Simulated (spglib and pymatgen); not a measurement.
Space group P6₃/mmc (No. 194); a = b = 3.8502 Å, c = 15.2306 Å, α = β = 90.00°, γ = 120.00°

```
atom  site  symmetry       x       y       z
----  ----  --------  ------  ------  ------
Er      2a      -3m.  0.0000  0.0000  0.0000
Er      2b      -6m2  0.0000  0.0000  0.2500
Ni      4f       3m.  0.3333  0.6667  0.1291
P       4f       3m.  0.6667  0.3333  0.1224
```

Problem. List the strongest reflections for Cu Kα radiation (λ = 1.54184 Å).

Solution. Simulated powder pattern, Cu Kα, λ = 1.54184 Å (kinematic, ideal powder, no thermal factors, no anomalous dispersion; the 30 strongest lines at most, above 1 %, up to 2θ = 90°):

```tsv
2θ (°)	I/Imax (%)	hkl
23.36	4.8	(0004)
26.74	32	(1 0 -1 0)
27.38	2.1	(1 0 -1 1)
35.80	100	(1 0 -1 4)
40.09	1.2	(1 0 -1 5)
47.21	34	(1 1 -2 0)
47.77	11	(0008)
53.32	4.1	(1 1 -2 4)
55.09	4.7	(2 0 -2 0)
55.59	9.4	(1 0 -1 8)
60.64	21	(2 0 -2 4)
69.43	21	(1 1 -2 8)
75.43	3.8	(2 1 -3 0)
75.85	3.8	(2 0 -2 8)
80.23	19	(2 1 -3 4)
81.07	9.2	(1 0 -1 12)
87.83	5.7	(3 0 -3 0)
```

The structure is the DFT-relaxed one (GGA, GGA+U or r2SCAN) of Materials Project entry mp-1103423. By spglib and pymatgen, symprec 0.01 Å.
